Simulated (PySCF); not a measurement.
Gas-phase reaction: Ga(CH₃)₂Cl + 2 Cl ⇌ GaCl₃ + 2 CH₃

Computed with PySCF and rigid-rotor harmonic-oscillator thermochemistry at 1 bar. † marks an energy on the PBE0/def2-TZVP geometry and frequencies; other levels use their own. MP2 freezes the core. Open shells (unrestricted): Cl (multiplicity 2), CH₃ (multiplicity 2); the rest are closed-shell singlets. Spin-orbit splitting is ignored; it lowers the true energy and changes the entropy of Cl. B3LYP is the form with VWN-RPA correlation. Ga: all electrons, no relativistic terms. Ga(CH₃)₂Cl: computed as isolated molecules; such fragments, hydroxides, amides, oligomers or adducts are transient or little studied in the gas. MP2 isn't extrapolated to the basis-set limit.

```json
[
 {"level": "B3LYP/def2-TZVP†", "ΔH°(298 K), kJ": "-214"},
 {"level": "MP2/def2-TZVPP†", "ΔH°(298 K), kJ": "?"},
 {"level": "PBE/def2-TZVP†", "ΔH°(298 K), kJ": "?"},
 {"level": "PBE0/def2-TZVP", "ΔH°(298 K), kJ": "-222"},
 {"level": "ωB97M-V/def2-TZVP†", "ΔH°(298 K), kJ": "-213"},
 {"level": "ωB97X-V/def2-TZVP†", "ΔH°(298 K), kJ": "?"}
]
```

Complete the blanks.


- MP2/def2-TZVPP†, ΔH°(298 K), kJ: -214
- PBE/def2-TZVP†, ΔH°(298 K), kJ: -220
- ωB97X-V/def2-TZVP†, ΔH°(298 K), kJ: -208
